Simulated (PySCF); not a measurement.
Gas-phase reaction: 3 H2BNH2 + 2 F = 2 BH2F + HBNH + 2 NH3

Energies from PySCF, thermal terms from the rigid-rotor harmonic-oscillator model, ideal gas at 1 bar. † marks an energy on the PBE0/def2-TZVP geometry and frequencies; other levels use their own. CCSD(T) freezes the core. Open shells (unrestricted): F (multiplicity 2); the rest are closed-shell singlets. Spin-orbit splitting is ignored; it lowers the true energy and changes the entropy of F. H2BNH2, BH2F, HBNH: computed as isolated molecules; such fragments, hydroxides, amides, oligomers or adducts are transient or little studied in the gas. CCSD(T) isn't extrapolated to the basis-set limit.

PBE0/def2-SVP† gives ΔH°(298 K) = -499 kJ.

Question: What do PBE0/def2-TZVP, PBE/def2-TZVP†, CCSD(T)/def2-TZVPP† give?

Answer: PBE0/def2-TZVP: -516 kJ; PBE/def2-TZVP†: -570 kJ; CCSD(T)/def2-TZVPP†: -544 kJ. For scale, ΔH°(298 K) is -499 kJ at this level, -544 kJ at ωB97M-V/def2-TZVP†, and runs from -653 to -284 kJ over the 20 levels computed.
